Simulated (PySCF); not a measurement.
Gas-phase reaction: 6 InF + O₂ = 2 In₂O + 2 InF₃

Method: PySCF energies (xtb for GFN2) plus ideal-gas RRHO corrections (1 bar). † marks an energy on the PBE0/def2-TZVP geometry and frequencies; other levels use their own. Open shells (unrestricted): O₂ (multiplicity 3); the rest are closed-shell singlets. GFN2 has no spin-polarisation term. B3LYP is the form with VWN-RPA correlation. In: scalar-relativistic def2 core potential, no spin-orbit coupling. The harmonic model lacks anharmonicity and excited electronic states, which grow with temperature; levels with a mode under 35 cm⁻¹ are left out. Soft modes under 120 cm⁻¹ make the harmonic entropy rough for In₂O.

ΔH° and ΔS° at 298 K: B3LYP/def2-TZVP† -141 kJ, -393 J/K; BLYP/def2-TZVP† -112 kJ, -393 J/K; GFN2-xTB 76 kJ, -379 J/K; HF/def2-TZVP† -143 kJ, -393 J/K; M06-2X/def2-TZVP† -254 kJ, -393 J/K.

Question: With the heat capacities included, give log10 K (1 bar) at 800, 1200, 1400, 1600, 1800 K from B3LYP/def2-TZVP†, BLYP/def2-TZVP†, GFN2-xTB, HF/def2-TZVP†, M06-2X/def2-TZVP†.

Answer: 
| T (K) | B3LYP/def2-TZVP† | BLYP/def2-TZVP† | GFN2-xTB | HF/def2-TZVP† | M06-2X/def2-TZVP† |
|---|---|---|---|---|---|
| 800 | -10.9 | -12.8 | -24.2 | -10.7 | -3.5 |
| 1200 | -13.5 | -14.8 | -22.1 | -13.4 | -8.6 |
| 1400 | -14.2 | -15.3 | -21.4 | -14.1 | -10.0 |
| 1600 | -14.7 | -15.7 | -20.9 | -14.7 | -11.0 |
| 1800 | -15.1 | -15.9 | -20.4 | -15.0 | -11.8 |
